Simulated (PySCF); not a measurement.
PySCF input file for CH6AsBO, SMILES COB[AsH2], PBE/pcSseg-1. Geometry optimised at B3LYP-D3(BJ)/def2-SVP. The structure was generated by enumeration, and PubChem lists no compound with its InChIKey, so it may never have been made. The values are those of a single conformer.

```python
import numpy as np
from pyscf import gto, scf, dft
from pyscf.prop.nmr import rks as nmr

mol = gto.M(
    atom='''
    B     0.40728321    0.47358029   -0.60922159
    As   -0.19381942   -0.04121223    1.27851178
    H    -1.60177847   -0.47907022    0.88499750
    H    -0.61242443    1.37714832    1.65809078
    H     1.14629516    1.42227661   -0.77563669
    O     0.06405518   -0.31221573   -1.63949501
    C     0.50935679   -0.10663039   -2.97017284
    H     1.05815711   -0.99965976   -3.30735015
    H    -0.36549168    0.03313170   -3.62386714
    H     1.16628486    0.77578370   -3.04401820
    ''',
    basis='pcSseg-1',
    charge=0,
    spin=0,
    max_memory=1600,
    verbose=3,
)
mf = dft.RKS(mol, xc='pbe')
mf.grids.level = 3
mf.conv_tol = 1e-10
mf.max_cycle = 100
mf.kernel()
n = nmr.NMR(mf)
n.verbose = 2
n.max_cycle_cphf = 60
sigma = n.kernel()
print('atom   isotropic/ppm   span/ppm')
for i, s in enumerate(sigma):
    w = np.linalg.eigvalsh((s + s.T) / 2)
    print(f'{mol.atom_symbol(i):2s}{i + 1:3d} {w.mean():14.3f} {w[2] - w[0]:11.3f}')
```

Log of the run:

```
converged SCF energy = -2376.92786212985
atom   isotropic/ppm   span/ppm
B   1         35.044     102.563
As  2       1770.137     267.964
H   3         28.626      17.538
H   4         28.798      17.632
H   5         24.599       7.509
O   6        101.313     451.513
C   7        111.425     107.663
H   8         26.833       8.572
H   9         26.784       8.508
H  10         27.291       5.914
```

Self-consistency was reached.
